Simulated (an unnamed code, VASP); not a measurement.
## GeH2: VASP beside the unnamed code

Aim: how closely do two programs agree when they are given the same cell, functional and k mesh? The cell is generated by rule, not measured, and may not be a known phase. The cell is taken from a series of runs on this material, whose earlier steps may have relaxed, scaled, displaced or heated it; both programs get it as it stands.

Program: the unnamed code. Level of theory: plane waves, with VASP 6.6.1 beside it; PBEsol. Results are calculated unless marked as measured.

The structure was built from a prototype and need not be the compound's stable phase.

## (1) Set-up

Symmetry: I-42d, No. 122, tetragonal system. The conventional cell has a = 6.104 Å, b = 6.104 Å, c = 6.500 Å, α = 90.00°, β = 90.00°, γ = 90.00°. Nearest to Ge lie 2 H at 1.55 Å. Nearest to H lie 1 Ge at 1.55 Å. Farther neighbours are not listed.

## (2) the unnamed code: single point, PBEsol, pair 1

The unnamed code runs on its default PAW (the set named soft_2) files.

A single point takes one fixed geometry, so differences don't come from the geometry; what else differs is listed under the comparison.

Input file input.yaml:

```yaml
crystal:
  lattice:
    - [4.3161536403, 0.0, 3.2501309717]
    - [4.3161536403, 0.0, -3.2501309717]
    - [0.0, 4.3161536403, 3.2501309717]
  atoms:
    - { symbol: Ge, position: [-0.0004075654, 0.0, 0.0004075654] }
    - { symbol: Ge, position: [0.5004075654, 0.5, -0.0004075654] }
    - { symbol: Ge, position: [0.25, 0.2504075654, 0.5004075654] }
    - { symbol: Ge, position: [0.75, 0.7495924346, 0.4995924346] }
    - { symbol: H, position: [-0.0777608605, 0.401036826, 0.2959780749] }
    - { symbol: H, position: [0.5777608605, 0.7182172144, 0.3232759655] }
    - { symbol: H, position: [0.1050587511, 0.598963174, 0.6767240345] }
    - { symbol: H, position: [0.3949412489, 0.2817827856, 0.7040219251] }
    - { symbol: H, position: [0.651036826, 0.1449412489, 0.1767240345] }
    - { symbol: H, position: [-0.0317827856, 0.8550587511, 0.2040219251] }
    - { symbol: H, position: [0.848963174, 0.3277608605, 0.7959780749] }
    - { symbol: H, position: [0.5317827856, 0.6722391395, 0.8232759655] }
kpoints:
  mp_grid: { grid: [8, 8, 8] }
hamiltonian:
  xc: pbesol
scf:
  occupations: { method: methfessel_paxton, width: 0.15 }
output:
  forces: true
  stress: true
  eigenvalues: true
```

On the command line:

```sh
dft run input.yaml --threads 8 --pin off --max-ram 14336MiB --backend cpu --events-out ev --progress --plain --runs-dir out
```

Numbers of over 12 decimals in the logs are rounded to 6 here.

Log:

```text
Engine: dft, aarch64-unknown-linux-gnu
Pseudopotentials: kind: paw
Pseudopotential: Ge, paw, valence charge 14, recommended cutoff 420 eV (normal), Ge.paw
Pseudopotential: H, paw, valence charge 1, recommended cutoff 420 eV (normal), H.paw
Functional definition: PBEsol
  exchange = pbesol_x
  correlation = pbesol_c
Crystal: 12 atoms, lattice volume = 121.095 Å³
Basis set: ecut = 420 eV, 2323 PW (Γ), exchange–correlation on 80×80×80 points (8 copies of the dense FFT grid, shifted against one another)
Bands: 44, of which v1, the nominal top of the filled ones, is band 32 counted from 1 (31 counted from 0)
Symmetry: 8 space group operations
Space group: I-42d (ITA 122), of the structure as read, at distance tolerance 4.9e-5 Å
k-points: 59 of 512 (time reversal used)
Non-local potential: Ge, projectors of the file, l = 0: 2, l = 1: 2, l = 2: 3, l = 3: 1
Non-local potential: H, projectors of the file, l = 0: 2, l = 1: 1
PAW form: soft (Blöchl's): semilocal exchange-correlation on the pseudo side does not see the compensation charge
PAW frozen core: Ge, regenerated for the run's functional, and the local potential with it (the file was generated under x = pbe(κ = 0.804, μ = 0.219515), c = pbe(β = 0.066725))
PAW one-centre angular grid: Ge, 590 points (default); XC on 64 Gauss nodes
PAW one-centre angular grid: H, 110 points (default); XC on 64 Gauss nodes
Initial density: superposition of atomic densities (neutral atoms: chi_scale 0, normalization atom), corrected by the library's trained network
Initial wavefunctions: pseudopotential atomic-orbital guess
Functional: x = pbesol(κ = 0.804, μ = 0.123457), c = pbesol(β = 0.046)
SCF iter   1: F=—  HF=-17133.317863 eV  |F-HF|=—  |Δ(HF+E_count)|=         —  Δρ=5.84e-3  dr2=3.15e-2  ethr=1.77e-3  ⟨swp⟩=5.8  Hψ=10125  notcnv=0  defer=42
preconditioner: auto → Resta (q_TF=auto, 2.453 Å⁻¹)  ε∞=2.5  [insulator: Δε(μ)=0.351 eV  Ē_g=22.254 eV  σ=0.150 eV  W_gap=1.04  n_scr=26 (ndim 8)  ℏωp=27.0 eV  f_vac=0.000  D(μ)=-0.06/eV (n_scr^D=0)  ε∞_Penn≈2.5]
SCF iter   2: F=—  HF=-17133.308728 eV  |F-HF|=—  |Δ(HF+E_count)|=   9.13e-3  S|Δr|=    0.00e0  Δρ=3.01e-3  dr2=7.02e-3  ethr=4.92e-5  ⟨swp⟩=1.0  Hψ=3068  notcnv=0  defer=46
SCF iter   3: F=—  HF=-17133.308032 eV  |F-HF|=—  |Δ(HF+E_count)|=   6.96e-4  S|Δr|=    0.00e0  Δρ=7.74e-4  dr2=4.70e-4  ethr=1.10e-5  ⟨swp⟩=2.0  Hψ=4112  notcnv=0  defer=13
automatic band count: iteration 3 solves 43 bands in place of 44: the levels show a gap, and the empty bands left out lie too high to hold charge; the band table lists the bands solved (type scf.n_extra_bands for more)
SCF iter   4: F=—  HF=-17133.307370 eV  |F-HF|=—  |Δ(HF+E_count)|=   6.62e-4  S|Δr|=    0.00e0  Δρ=2.49e-4  dr2=6.77e-5  ethr=7.34e-7  ⟨swp⟩=2.0  Hψ=4128  notcnv=0  defer=13
SCF iter   5: F=—  HF=-17133.307380 eV  |F-HF|=—  |Δ(HF+E_count)|=   9.53e-6  S|Δr|=    0.00e0  Δρ=8.19e-5  dr2=5.37e-6  ethr=1.06e-7  ⟨swp⟩=2.0  Hψ=4128  notcnv=0  defer=13
SCF iter   6: F=-17133.307376 eV  HF=-17133.307376 eV  |F-HF|=2.44e-10  |Δ(HF+E_count)|=   3.51e-6  S|Δr|=    0.00e0  Δρ=8.04e-6  dr2=8.19e-8  ethr=1.56e-10  ⟨swp⟩=7.3  Hψ=11941  notcnv=0
SCF 1 converged in 6 iterations: F = -17133.307376 eV  dr2 = 8.19e-8
  greatest PAW one-centre occupation: 0.998 electrons in one spin orbital (limit 2), on the Ge atom at site 3 (counted from 0), in its partial waves of l = 2
SCF converged after 6 iterations
Stability not checked: this state was not tested for a lower state beside it, because cold or Methfessel-Paxton smearing, or corrected tetrahedra, fill the levels in a way that the test cannot read (fill_not_monotonic; see scf.lower_state_search)
Free energy (F): -17133.307376 eV
Harris-Foulkes:  -17133.307376 eV  (|F-HF|=2.44e-10)
Internal energy: -17133.308604 eV  (E = F + TS)
E sigma→0 (E₀):  -17133.307683 eV
Entropy (-TS):   0.001228 eV (0.102 meV/atom)
Fermi energy:    6.422552 eV
Step filling:    the computed levels leave a gap of 0.3598 eV = 2.4 smearing widths at the electron count; against every level under it full and every level over it empty, smearing changes F+E_penalty+E_count by +0.205 meV and its σ→0 estimate by -0.102 meV
--- Per-component energies (eV) ---
  E_band       = -701.158178
  E_kinetic    = 557.557301
  E_local      = -9971.915851  (includes V_loc(G=0)·N_el)
  E_nonlocal   = 1682.459225
  E_hartree    = 4308.095239
  E_xc         = -373.269496
  E_vxc        = -353.922659  (∫ρ·V_xc dr)
  E_paw        = -7906.001051  (= ΣΔE_a)
  E_vpaw       = -1231.533583  (= ΣTr[D̂ρ^β])
  E_aug_tail   = -0.008708  (compensation charges beyond the density's cutoff)
  E_ewald      = -5433.897009
  E_core_change = 3.671745  (= ΣΔE_core)
  E_smearing   = 0.001228  (= −TS)
  E_closure    = 0.000000  (closes the sum)
  Σ components = -17133.307376   (vs F -17133.307376, Δ=0.00e0)
--- Forces (eV/Å), atoms counted from 1 ---
  atom   1  Ge     1.35406950    -1.35406950    -0.00000000
  atom   2  Ge    -1.35406950     1.35406950    -0.00000000
  atom   3  Ge    -1.35406950    -1.35406950     0.00000000
  atom   4  Ge     1.35406950     1.35406950    -0.00000000
  atom   5  H     -0.54898104    -0.89720549     1.15739269
  atom   6  H     -0.89720549    -0.54898104    -1.15739269
  atom   7  H      0.89720549     0.54898104    -1.15739269
  atom   8  H      0.54898104     0.89720549     1.15739269
  atom   9  H     -0.89720549     0.54898104    -1.15739269
  atom  10  H     -0.54898104     0.89720549     1.15739269
  atom  11  H      0.54898104    -0.89720549     1.15739269
  atom  12  H      0.89720549    -0.54898104    -1.15739269
  max |Σ_I F_I| component: 6.66e-16 eV/Å
--- Stress (GPa, compression-positive) ---
        6.083725       0.000000      -0.000000
        0.000000       6.083725      -0.000000
       -0.000000       0.000000      22.751523
  P = ⅓ Tr σ = 11.6397 GPa (116.397 kbar)
--- Band table (eV; the first three rows and the last of 59) ---
  k-point 0: bands = [... 28 lower, 2.6981, 2.6981, 3.2473, 4.5917, 7.4285, 9.1027, 9.4906, 9.4906, ... 7 higher]
  k-point 1: bands = [... 28 lower, 2.9685, 3.1960, 3.5733, 4.8112, 7.5572, 8.3432, 8.8959, 9.4802, ... 7 higher]
  k-point 2: bands = [... 28 lower, 3.5218, 4.1081, 4.2548, 5.3492, 7.4040, 7.7663, 7.9386, 9.3796, ... 7 higher]
  k-point 58: bands = [... 28 lower, 3.1097, 3.1097, 5.4943, 5.4943, 9.3429, 9.3429, 10.4452, 10.4452, ... 7 higher]
```

The job ended after 3 s (8 threads of Arm Neoverse V2, shared host).

The run ends at a pressure of 11.64 GPa, with forces up to 1.9 eV/Å.

## (3) VASP: single point, PBEsol, pair 1

The same cell, functional, mesh and smearing now go to VASP, with its own data sets.

Lines of VASP's logs that name or quote its potential files are left out.

Input file INCAR:

```
SYSTEM = GeH2
PREC = Accurate
ENCUT = 500
EDIFF = 1E-06
NELM = 120
ISMEAR = 1
SIGMA = 0.15
LREAL = .FALSE.
ALGO = Normal
GGA = PS
NBANDS = 44
LORBIT = 11
LWAVE = .FALSE.
LCHARG = .FALSE.
ISIF = 2
LASPH = .TRUE.
GGA_COMPAT = .FALSE.
EFERMI = MIDGAP
KPAR = 2
```

Input file POSCAR:

```
GeH2
1.0
    4.3161536403      0.0000000000      3.2501309717
    4.3161536403      0.0000000000     -3.2501309717
    0.0000000000      4.3161536403      3.2501309717
Ge H
4 8
Direct
    0.9995924346      1.0000000000      0.0004075654
    0.5004075654      0.5000000000      0.9995924346
    0.2500000000      0.2504075654      0.5004075654
    0.7500000000      0.7495924346      0.4995924346
    0.9222391395      0.4010368260      0.2959780749
    0.5777608605      0.7182172144      0.3232759655
    0.1050587511      0.5989631740      0.6767240345
    0.3949412489      0.2817827856      0.7040219251
    0.6510368260      0.1449412489      0.1767240345
    0.9682172144      0.8550587511      0.2040219251
    0.8489631740      0.3277608605      0.7959780749
    0.5317827856      0.6722391395      0.8232759655
```

Input file KPOINTS:

```
Automatic mesh
0
Gamma
8 8 8
0 0 0
```

The projector-augmented-wave data sets are Ge_d and H (PBE family, release 64).

On the command line:

```sh
mpirun -np 2 vasp_std
```

Log:

```text
[banner, memory and clock lines left out]
running    2 mpi-ranks, on    1 nodes
 distrk:  each k-point on    1 cores,    2 groups
 distr:  one band on    1 cores,    1 groups

 POSCAR found type information on POSCAR GeH
 POSCAR found :  2 types and      12 ions
|                                                                             |
|               ----> ADVICE to this user running VASP <----                  |
|                                                                             |
|     You enforced a specific xc type in the INCAR file but a different       |
|     [... a line on the potential file left out ...]
|     I HOPE YOU KNOW WHAT YOU ARE DOING!                                     |
|                                                                             |

 LDA part: xc-table for (Slater+PW92), standard interpolation
 POSCAR, INCAR and KPOINTS ok, starting setup
 FFT: planning ... GRIDC
 FFT: planning ... GRID_SOFT
 FFT: planning ... GRID
 WAVECAR not read
 entering main loop
       N       E                     dE             d eps       ncg     rms          rms(c)
DAV:   1     0.604680507121E+03    0.60468E+03   -0.29025E+04  6284   0.350E+03
DAV:   2     0.731310646105E+02   -0.53155E+03   -0.50147E+03  5192   0.830E+02
DAV:   3    -0.346368966206E+02   -0.10777E+03   -0.10432E+03  5752   0.203E+02
DAV:   4    -0.416894021716E+02   -0.70525E+01   -0.69875E+01  6072   0.584E+01
DAV:   5    -0.418500639636E+02   -0.16066E+00   -0.15979E+00  5992   0.101E+01    0.852E+00
DAV:   6    -0.406128731604E+02    0.12372E+01   -0.60059E-01  6976   0.621E+00    0.447E+00
DAV:   7    -0.402502543265E+02    0.36262E+00   -0.11246E+00  7216   0.604E+00    0.655E-01
DAV:   8    -0.402563401621E+02   -0.60858E-02   -0.19569E-01  6316   0.396E+00    0.452E-01
DAV:   9    -0.402555380053E+02    0.80216E-03   -0.95992E-03  6536   0.111E+00    0.202E-01
DAV:  10    -0.402551636261E+02    0.37438E-03   -0.23779E-03  6124   0.445E-01    0.616E-02
DAV:  11    -0.402551998411E+02   -0.36215E-04   -0.81230E-04  6628   0.208E-01    0.354E-02
DAV:  12    -0.402551646689E+02    0.35172E-04   -0.13002E-04  6472   0.108E-01    0.115E-02
DAV:  13    -0.402551648044E+02   -0.13549E-06   -0.15521E-05  5556   0.195E-02    0.533E-03
DAV:  14    -0.402551647224E+02    0.81951E-07   -0.91772E-07  3644   0.102E-02
   1 F= -.40255165E+02 E0= -.40256042E+02  d E =0.263324E-02
```

OUTCAR, selected parts (step 3):

```text
ion  position               nearest neighbor table
   1  1.000  0.000  0.000-   9 1.55  10 1.55
   2  0.500  0.500  1.000-  11 1.55  12 1.55
   3  0.250  0.250  0.500-   7 1.55   8 1.55
   4  0.750  0.750  0.500-   5 1.55   6 1.55
   5  0.922  0.401  0.296-   4 1.55
   6  0.578  0.718  0.323-   4 1.55
   7  0.105  0.599  0.677-   3 1.55
   8  0.395  0.282  0.704-   3 1.55
   9  0.651  0.145  0.177-   1 1.55
  10  0.968  0.855  0.204-   1 1.55
  11  0.849  0.328  0.796-   2 1.55
  12  0.532  0.672  0.823-   2 1.55

  LATTYP: Found a body centered tetragonal cell.
 ALAT       =     6.1039630154
 C/A-ratio  =     1.0649248573

 Subroutine GETGRP returns: Found  8 space group operations
 (whereof  2 operations were pure point group operations)

The static configuration has the point symmetry C_2 .
 The point group associated with its full space group is D_2d.

 Found     59 irreducible k-points:

   k-points           NKPTS =     59   k-points in BZ     NKDIM =     59   number of bands    NBANDS=     44

   dimension x,y,z NGX =    40 NGY =   40 NGZ =   40
   dimension x,y,z NGXF=    80 NGYF=   80 NGZF=   80

   ENCUT  =  500.0 eV  36.75 Ry    6.06 a.u.   9.85  9.85  9.85*2*pi/ulx,y,z

   NELECT =      64.0000    total number of electrons

 k-points in reciprocal lattice and weights: Automatic mesh
   0.00000000  0.00000000  0.00000000       0.002
   0.12500000 -0.00000000  0.00000000       0.016
   0.25000000 -0.00000000  0.00000000       0.016
   0.37500000  0.00000000  0.00000000       0.016
   0.50000000 -0.00000000  0.00000000       0.008
   0.12500000  0.12500000  0.00000000       0.008
   0.25000000  0.12500000  0.00000000       0.031
   0.37500000  0.12500000  0.00000000       0.031
   0.50000000  0.12500000  0.00000000       0.031
[...]
0.37500000 -0.37500000  0.37500000       0.004
   0.50000000  0.50000000  0.50000000       0.002

 average (electrostatic) potential at core
       1 -75.1871       2 -75.1871       3 -75.1871       4 -75.1871       5 -33.3364
       6 -33.3364       7 -33.3364       8 -33.3364       9 -33.3364      10 -33.3364
      11 -33.3364      12 -33.3364

 E-fermi :   3.4155

 k-point     1 :       0.0000    0.0000    0.0000
  band No.  band energies     occupation
    ...
     28      -0.7347      2.00000
     29      -0.1412      2.00000
     30      -0.1412      2.00000
     31       0.4079      2.00000
     32       1.7508      2.00000
     33       4.5809     -0.00000
     34       6.2627     -0.00000
     35       6.6447      0.00000
     36       6.6447      0.00000
     37       6.7197      0.00000
    ...

 k-point     2 :       0.1250   -0.0000    0.0000
  band No.  band energies     occupation
    ...
     28      -0.9335      2.00000
     29       0.0394      2.00000
     30       0.2434      2.00000
     31       0.6166      2.00000
     32       2.1380      2.00000
     33       4.4504     -0.00000
     34       5.7261     -0.00000
     35       6.3950     -0.00000
     36       6.6820      0.00000
     37       7.2585      0.00000
    ...

 k-point     3 :       0.2500   -0.0000    0.0000
  band No.  band energies     occupation
    ...
     28      -0.9671      2.00000
     29       0.2830      2.00000
     30       0.7323      2.00000
     31       1.1389      2.00000
     32       2.9780      2.00030
     33       4.4073     -0.00000
     34       4.8581     -0.00000
     35       6.1365     -0.00000
     36       6.6218      0.00000
     37       7.1628      0.00000
    ...

  Total        4.3801280      4.3801280     16.8857102      0.0000000     -0.0000000      0.0000000
  in kB       57.9525749     57.9525749    223.4113663      0.0000000     -0.0000000      0.0000000
  external PRESSURE =     113.1055054 kB  Pullay stress =       0.0000000 kB

  energy-cutoff  :      500.00
  volume of cell :      121.09
      direct lattice vectors                 reciprocal lattice vectors
     4.316153640  0.000000000  3.250130972     0.115843884 -0.115843884  0.153839954
     4.316153640  0.000000000 -3.250130972     0.115843884  0.115843884 -0.153839954
     0.000000000  4.316153640  3.250130972     0.000000000  0.231687767  0.000000000

 POSITION                                       TOTAL-FORCE (eV/Angst)
 -----------------------------------------------------------------------------------
      4.31439      0.00176      3.25013         1.336888     -1.336888     -0.000000
      4.31791      4.31439      3.25013        -1.336888      1.336888     -0.000000
      2.15984      2.15984      1.62507        -1.336888     -1.336888     -0.000000
      6.47247      2.15632      1.62507         1.336888      1.336888     -0.000000
      5.71146      1.27749      2.65594        -0.538862     -0.889281      1.147223
      5.59364      1.39531      0.59419        -0.889281     -0.538862     -1.147223
      3.03867      2.92084      0.59419         0.889281      0.538862     -1.147223
      2.92084      3.03867      2.65594         0.538862      0.889281      1.147223
      3.43556      0.76277      2.21925        -0.889281      0.538862     -1.147223
      7.86954      0.88059      1.03088        -0.538862      0.889281      1.147223
      5.07892      3.43556      4.28101         0.538862     -0.889281      1.147223
      5.19674      3.55339      2.21925         0.889281     -0.538862     -1.147223
 -----------------------------------------------------------------------------------
    total drift:                                0.000000     -0.000000     -0.000000

  FREE ENERGIE OF THE ION-ELECTRON SYSTEM (eV)
  ---------------------------------------------------
  free  energy   TOTEN  =       -40.2551647224 eV

  energy  without entropy=      -40.2577979607  energy(sigma->0) =      -40.25604247

 total charge
# of ion       s       p       d       tot
------------------------------------------
    1        1.276   1.060  10.070  12.406
    2        1.276   1.060  10.070  12.406
    3        1.276   1.060  10.070  12.406
    4        1.276   1.060  10.070  12.406
    5        0.554   0.018   0.000   0.573
    6        0.554   0.018   0.000   0.573
    7        0.554   0.018   0.000   0.573
    8        0.554   0.018   0.000   0.573
    9        0.554   0.018   0.000   0.573
   10        0.554   0.018   0.000   0.573
   11        0.554   0.018   0.000   0.573
   12        0.554   0.018   0.000   0.573
--------------------------------------------------
tot          9.540   4.389  40.278  54.206

[... 3 further parts left out ...]
```

Methfessel-Paxton smearing is not meant for a cell with a gap.

## (4) Comparison

Known differences besides the potentials themselves: the cutoff is 420 eV in the unnamed code and 500 eV in VASP; the unnamed code makes its cores anew for this functional, VASP keeps those of its PBE data sets. Total energies have different zeros and are not compared.

Both answers:

```tsv
quantity	unnamed code	VASP	difference
pressure (GPa)	11.64	11.31	+0.33
gap on the k mesh (eV)	0.360	0.357	+0.002
```

Forces on 7 of the 12 atoms, those with the largest forces and the largest differences (eV/Å; atoms numbered as in POSCAR):

```tsv
atom	unnamed code x, y, z	VASP x, y, z
Ge1	1.354, -1.354, 0.000	1.337, -1.337, 0.000
Ge2	-1.354, 1.354, 0.000	-1.337, 1.337, 0.000
Ge3	-1.354, -1.354, 0.000	-1.337, -1.337, 0.000
Ge4	1.354, 1.354, 0.000	1.337, 1.337, 0.000
H5	-0.549, -0.897, 1.157	-0.539, -0.889, 1.147
H10	-0.549, 0.897, 1.157	-0.539, 0.889, 1.147
H11	0.549, -0.897, 1.157	0.539, -0.889, 1.147
```

The forces differ by 11 meV/Å r.m.s., which is 1.2 % of the r.m.s. force of 0.964 eV/Å (both taken over all components). A gap on the mesh is an upper bound, since the band edges may lie between its points.

[end of part 1 of 2]

[Lines on the potential files, build, host, timing and source positions are cut from VASP's logs without a mark.]

[Logs are printed without paths, hosts, clocks, repeated set-up lines and the standing remarks that a program may print on its own settings, such as how far it seeks lower states.]

[Hosts, paths, dates, database ids (printed as entryN), source tags and the programs' standing remarks are cut or masked in the printed files.]

[VASP runs that did not converge can be left out without a line of their own.]
